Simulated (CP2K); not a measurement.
A user runs CP2K on Ag₃AuS₂ (P1, 6 atoms in the cell) and asks whether the run is sound. The aim is a self-consistent single point with DFT LDA (Pade form), GPW, DZVP-MOLOPT-SR-GTH basis, GTH-PADE potentials (GTH_POTENTIALS).

Cell that was meant: a = 4.8423 Å, b = 4.9803 Å, c = 5.9747 Å, α = 88.53°, β = 84.99°, γ = 80.96°.

Part of the input:

```
      &END MIXING
      &SMEAR ON
        METHOD GAUSSIAN
        SIGMA 0.05
      &END SMEAR
    &END SCF
    &KPOINTS
```

The program printed (abridged):

```
 GLOBAL| Method name                                                        CP2K
   [... lines left out ...]
                        No outer SCF

 Extrapolation method: initial_guess

 Number of electrons:                                                         56
 Number of occupied orbitals:                                                 28
 Number of molecular orbitals:                                                38

 Number of orbital functions:                                                126
 Number of independent orbital functions:                                    126
 SCF WAVEFUNCTION OPTIMIZATION

  Step     Update method      Time    Convergence         Total energy    Change
     1 NoMix/Diag. 0.40E+00      -     0.47437633      -164.6642709402 -1.65E+02
     2 Broy./Diag. 0.40E+00      -     0.20097432      -168.2711405153 -3.61E+00
     3 Broy./Diag. 0.40E+00      -     0.07310095      -165.7045417158  2.57E+00
     4 Broy./Diag. 0.40E+00      -     0.01765846      -164.8160972408  8.88E-01
     5 Broy./Diag. 0.40E+00      -     0.00636741      -164.6363914486  1.80E-01
     6 Broy./Diag. 0.40E+00      -     0.00151542      -164.6895226321 -5.31E-02
   [... 7 lines left out ...]
    14 Broy./Diag. 0.40E+00      -     0.00000110      -164.6860089400 -3.85E-07
    15 Broy./Diag. 0.40E+00      -     0.00000053      -164.6860123010 -3.36E-06
    16 Broy./Diag. 0.40E+00      -     0.00000020      -164.6860131200 -8.19E-07
    17 Broy./Diag. 0.40E+00      -     0.00000009      -164.6860130608  5.93E-08
  *** SCF run converged in    17 steps ***

  Overlap energy of the core charge distribution:               0.00000001023117
  Self energy of the core charge distribution:               -285.86228689021596
  Core Hamiltonian energy:                                     89.17306041235483
  Hartree energy:                                              58.60288594047893
  Exchange-correlation energy:                                -26.54449191513094
  Smearing free energy correction:                             -0.05518061778521
  Fermi energy:                                                 0.15103121016531

  Total energy:                                              -164.68601306075732
  Total energy (extrapolated to sigma->0):                   -164.65842275186472

   [... lines left out ...]
 STRESS|                        x                   y                   z
 STRESS|      x       -8.13691590746E+04   6.52357284066E+03   4.67098639020E+03
 STRESS|      y        6.52357284066E+03  -8.70110791450E+04  -5.39539874387E+03
 STRESS|      z        4.67098639020E+03  -5.39539874387E+03  -8.27823459103E+04
 STRESS| 1/3 Trace                                            -8.37208613766E+04
```

Question: Is this run sound? If not, what is wrong?

Answer: The run is not sound. The fault is an energy in the wrong unit. A bare number is read in the key's own unit, and eV, Ry (13.6 eV) and Ha (27.2 eV) lie far apart, so the setting ends up far from the one that was meant. To fix it, convert the value to the unit that the key expects. The run converged in 17 iterations without an error; against the sound input the free energy goes down by 79.8 meV/atom, the pressure goes from -9.14 to -8.37 GPa and the largest force goes from 0.405 to 0.236 eV/Å.

The sound input it was made from differs as follows (other fixes are possible):
```diff
-        SIGMA 0.05
+        SIGMA [eV] 0.05
```

With that input, the run converged in 17 iterations: free energy E − TS -4480.8560 eV; top of the valence band (on the code's own zero) 3.46 eV; gap on the k-point mesh 0.19 eV; pressure -9.14 GPa; largest force (vector length) 0.405 eV/Å (DFT LDA (Pade form), GPW, DZVP-MOLOPT-SR-GTH basis, GTH-PADE potentials (GTH_POTENTIALS)).

On the sound input: the starting cell comes from a database of computed structures (which also holds hypothetical and non-ambient phases and stackings), without a prior relaxation at this level. Its lattice was rescaled by a random factor within 2.5 % of one. Spin-orbit coupling is off. Values carry the incompleteness of an atom-centred basis. With a pressure of about -9 GPa the cell is away from its equilibrium volume at this level.
